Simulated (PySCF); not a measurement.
Gas-phase reaction: 3 AlOH + 4 C2H5 = 3 AlH(CH3)2 + HCOOH + CO

Method: PySCF energies plus ideal-gas RRHO corrections (1 bar). † marks an energy on the PBE0/def2-TZVP geometry and frequencies; other levels use their own. MP2 and CCSD(T) freeze the core. Open shells (unrestricted): C2H5 (multiplicity 2); the rest are closed-shell singlets. AlH(CH3)2: computed as isolated molecules; such fragments, hydroxides, amides, oligomers or adducts are transient or little studied in the gas. MP2 isn't extrapolated to the basis-set limit. CCSD(T) isn't extrapolated to the basis-set limit.

```tsv
level	ΔH°(298 K), kJ
CCSD(T)/def2-TZVPP†	…
M06-2X/def2-TZVP†	-416
MP2/def2-SVP†	-494
PBE/def2-SVP	-451
PBE/def2-TZVP†	-416
r2SCAN/def2-TZVP†	…
ωB97M-V/def2-TZVP†	…
ωB97X-V/def2-TZVP†	…
```

Task: What belongs in the gaps?

Result: 
- CCSD(T)/def2-TZVPP†, ΔH°(298 K), kJ: -435
- r2SCAN/def2-TZVP†, ΔH°(298 K), kJ: -403
- ωB97M-V/def2-TZVP†, ΔH°(298 K), kJ: -443
- ωB97X-V/def2-TZVP†, ΔH°(298 K), kJ: -475
